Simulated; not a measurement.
Run on Be2C (I4mm, 3 atoms in the cell): relaxation of the atoms.

Method: LDA (PW92), default PAW files made with PBE (plane waves).

The change in words: one atom moved by 0.15 angstrom; relax: default → atoms; relax.f_tol: default → 0.05 eV/Å. Reference geometry:
```xyz
3
Lattice="0.0000 2.1635 2.1635 2.1635 0.0000 2.1635 2.1635 2.1635 0.0000" Properties=species:S:1:pos:R:3 pbc="T T T"
Be     1.0817     1.0817     1.0817
Be     3.2452     3.2452     3.2452
C      0.0000     0.0000     0.0000
```

Reference input (self-consistent single point, DFT, LDA (PW92), plane waves, default PAW files made with PBE): basis.ecutwfc = 420 eV; kpoints.mp_grid.grid = 10 10 10; hamiltonian.xc = lda; hamiltonian.pseudopotentials = {kind: paw} (the program's default PAW files); scf.occupations.method = fermi_dirac; scf.occupations.width = 0.02 eV. This run's input differs from it in these lines:

Input for the program:
```diff
@@ -8,3 +8,3 @@
     - { symbol: Be, position: [0.750000, 0.750000, 0.750000] }
-    - { symbol: C, position: [0.000000, 0.000000, 0.000000] }
+    - { symbol: C, position: [0.034666, 0.034666, -0.034666] }
 basis:
@@ -18,2 +18,4 @@
   occupations: { method: fermi_dirac, width: 0.02 eV }
+relax:
+  f_tol: 0.05
 output:
```

The program printed (abridged):

```
   [... SCF lines of the steps left out ...]
relax step   1: F+E_penalty+E_count = -420.21788214 eV  Δ(F+E_penalty+E_count) = +0.000e0 eV  max|allowed force component| = 1.571e0 eV/Å  Δτ_max = 0.0000 Å  (6 SCF iters, dr2 threshold 6.25e-5 eV, accepted)
relax step   2: F+E_penalty+E_count = -420.26708963 eV  Δ(F+E_penalty+E_count) = -4.921e-2 eV  max|allowed force component| = 1.195e0 eV/Å  Δτ_max = 0.0237 Å  (5 SCF iters, dr2 threshold 1.00e-4 eV, accepted)
relax step   3: F+E_penalty+E_count = -420.33525480 eV  Δ(F+E_penalty+E_count) = -6.817e-2 eV  max|allowed force component| = 8.089e-3 eV/Å  Δτ_max = 0.0757 Å  (5 SCF iters, dr2 threshold 8.92e-5 eV, accepted)
relax step   4: F+E_penalty+E_count = -420.33525480 eV  Δ(F+E_penalty+E_count) = -3.889e-9 eV  max|allowed force component| = 8.168e-3 eV/Å  Δτ_max = 0.0000 Å  (2 SCF iters, accepted)
the relaxation is at rest under the 8 symmetry operations that the run kept from its start: a minimum is not shown …
Stability not checked: this state was not tested for a lower state beside it, because too few of the mixer's solves of this state at the end of the SCF gave a …
Free energy (F): -420.335255 eV
Internal energy: -420.335255 eV  (E = F + TS)
E sigma→0 (E₀):  -420.335255 eV
Fermi energy:    9.972064 eV
--- Forces (eV/Å), atoms counted from 1 ---
  atom   1  Be    -0.00000000    -0.00000000     0.00407943
  atom   2  Be    -0.00000000    -0.00000000     0.00407943
   [... lines left out ...]
  F+E_penalty+E_count = -420.33525480 eV   max|allowed force component| = 8.168e-3 eV/Å
  atoms:
    - { symbol: Be, position: [0.2614941962709886, 0.2614941962709886, 0.23850580372901142] }
    - { symbol: Be, position: [0.7614941962709886, 0.7614941962709886, 0.7385058037290114] }
    - { symbol: C, position: [0.011677607458022828, 0.011677607458022828, -0.011677607458022828] }
```

The run converged.  The full log also holds: “iter 4 did not close the SCF: its close was put off for the readings that it lacked (scf_convergence_deferred on its scf_iter line)”.

Summary of the result:
```
Quantity                                                 Value
------------------------------------------------  ------------
Free energy E − TS (on the zero of these files)   -420.3353 eV
Top of the valence band (on the code's own zero)       9.38 eV
Gap on the k-point mesh                                1.19 eV
Pressure                                             -8.27 GPa
Largest force (vector length)                       0.008 eV/Å
Relaxation steps                                             4
```

The starting cell has typed, rounded lattice constants, without a prior relaxation at this level. Its lattice was rescaled by up to half a per cent. For this run, on top of that: one atom moved by 0.15 angstrom. The relaxation keeps the symmetry of its start, so its end need not be a minimum. The program's pressure includes its estimate of the finite-basis (Pulay) stress.
